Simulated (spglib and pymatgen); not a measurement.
Simulated powder pattern, Cu Kα, λ = 1.54184 Å (kinematic, ideal powder, no thermal factors, no anomalous dispersion; the 14 strongest lines at most, above 1 %, up to 2θ = 90°):

| 2θ (°) | I/Imax (%) |
|---|---|
| 25.03 | 9.0 |
| 31.55 | 12 |
| 32.87 | 39 |
| 33.04 | 31 |
| 41.62 | 56 |
| 41.90 | 100 |
| 47.30 | 23 |
| 50.23 | 27 |
| 51.37 | 8.8 |
| 59.02 | 24 |
| 62.45 | 17 |
| 64.91 | 11 |
| 84.41 | 10 |
| 87.47 | 9.4 |

### Question
Pick the candidate that matches the pattern.
A. Ce3Co11B4, P6/mmm (No. 191), a = b = 5.0205 Å, c = 9.8655 Å, α = β = 90.00°, γ = 120.00°
B. Ce(Co2B)6, R-3m, hexagonal axes (No. 166), a = b = 9.3909 Å, c = 7.3408 Å, α = β = 90.00°, γ = 120.00°
C. Ce(CoB)4, P4₂/nmc, origin choice 1 (No. 137), a = b = 5.0437 Å, c = 7.0333 Å, α = β = γ = 90.00°
D. Ce3CoGe2, Pnma (No. 62), a = 11.7864 Å, b = 4.1711 Å, c = 11.3386 Å, α = β = γ = 90.00°

### Answer
B, Ce(Co2B)6, R-3m, hexagonal axes (No. 166), a = b = 9.3909 Å, c = 7.3408 Å, α = β = 90.00°, γ = 120.00°

Other candidates: Ce(CoB)4, DFT-relaxed, Materials Project mp-22165; Ce3Co11B4, DFT-relaxed, Materials Project mp-13765; Ce3CoGe2, DFT-relaxed, Materials Project mp-1214556.

Structure: Materials Project mp-1205398, relaxed with DFT. Analysis: spglib and pymatgen, 0.01 Å.
